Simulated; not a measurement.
Worked example: self-consistent single point of a sheet of BeBr2 (3 atoms in the cell) in the unnamed code.

Method of the run: LDA (PW92) with spin-orbit coupling, default PAW files made with PBE (plane waves; the unnamed code).

```
CELL_PARAMETERS angstrom
      2.96636     0.00000     0.00000
     -1.48318     2.56894     0.00000
      0.00000     0.00000    16.79024
ATOMIC_POSITIONS crystal
  Be 0.66667 0.33333 0.50000
  Br 0.33333 0.66667 0.41691
  Br 0.33333 0.66667 0.58309
```

Reference input (self-consistent single point, DFT, PBE, plane waves, default PAW files): kpoints.mp_grid.grid = 9 9 1; hamiltonian.xc = pbe; hamiltonian.pseudopotentials = {kind: paw} (the program's default PAW files); scf.occupations.method = fermi_dirac; scf.occupations.width = 0.1 eV. This run's input differs from it in these lines:

Input for the unnamed code:
```diff
@@ -14,5 +14,8 @@
 hamiltonian:
-  xc: pbe
+  xc: lda
   pseudopotentials:
     kind: paw
+magnetization:
+  noncollinear: true
+  spin_orbit: true
 scf:
```

The program printed (abridged):

```
SCF iter   1: F=—  HF=-5476.840846 eV  |F-HF|=—  |Δ(HF+E_count)|=         —  Δρ=2.03e-2  dr2=9.10e-1  dr2_m=0.00e0 (ungated)  ethr=3.10e-3  |M|=0.00e0 ∫|m|=0.00e0 μB  |m|>n=0.0e0 m-floor=0.0e0 τ_xc=0.0e0  β_m=0.30  ⟨swp⟩=11.2  Hψ=2472  notcnv=0
all-band conjugate gradients solve this SCF's bands
preconditioner: auto → none
   [... lines left out ...]
SCF iter   7: F=—  HF=-5476.548015 eV  |F-HF|=—  |Δ(HF+E_count)|=   2.10e-6  Δρ=1.06e-5  dr2=5.17e-7  dr2_m=0.00e0 (ungated)  ethr=6.27e-8  |M|=0.00e0 ∫|m|=0.00e0 μB  |m|>n=0.0e0 m-floor=0.0e0 τ_xc=0.0e0  β_m=0.82  ⟨swp⟩=2.3  Hψ=409  notcnv=0  defer=28
SCF iter   8: F=-5476.548015 eV  HF=-5476.548015 eV  |F-HF|=1.54e-9  |Δ(HF+E_count)|=   9.67e-8  Δρ=1.27e-6  dr2=2.65e-9  dr2_m=0.00e0 (ungated)  ethr=6.25e-10  |M|=0.00e0 ∫|m|=0.00e0 μB  |m|>n=0.0e0 m-floor=0.0e0 τ_xc=0.0e0  ⟨swp⟩=16.8  Hψ=1990  notcnv=0
SCF 1 converged in 8 iterations: F = -5476.548015 eV  dr2 = 2.65e-9
Magnetization: |M| = 0.0000 μB,  M = (+0.0000, +0.0000, +0.0000) μB
Absolute magnetization: 0.0000 μB (∫|m|)
  site 0: m = (+0.0000, +0.0000, +0.0000) μB, |m| = 0.0000 μB  (R = 0.91 Å)
  site 1: m = (+0.0000, +0.0000, +0.0000) μB, |m| = 0.0000 μB  (R = 0.91 Å)
  site 2: m = (+0.0000, +0.0000, +0.0000) μB, |m| = 0.0000 μB  (R = 0.91 Å)
Free energy (F): -5476.548015 eV
Internal energy: -5476.547759 eV  (E = F + TS)
E sigma→0 (E₀):  -5476.547887 eV
Entropy (-TS):   -0.000256 eV (-0.085 meV/atom)
Fermi energy:    1.450769 eV
--- Forces (eV/Å), atoms counted from 1 ---
  atom   1  Be     0.00000000     0.00000000     0.00000000
  atom   2  Br     0.00000000     0.00000000    -2.41177895
  atom   3  Br     0.00000000     0.00000000     2.41177895
--- Stress (GPa, compression-positive) ---
       15.303476      -0.000000       0.000000
       -0.000000      15.303476       0.000000
        0.000000       0.000000       8.426746
  P = ⅓ Tr σ = 13.0112 GPa (130.112 kbar)
  The stress holds the Pulay correction. Without it, at fixed plane waves, as pw.x and ABINIT print it: P = 12.9935 GPa
```

The run converged in 8 iterations. Against the reference run the largest force goes from 2.846 to 2.412 eV/Å.

The starting cell was generated: these elements placed on a structure prototype, without a prior relaxation; it need not be a known phase or ordering of this composition. Its lattice was rescaled in the plane by a random factor within 2.5 % of one. Forces in this geometry exceed 1 eV/Å.
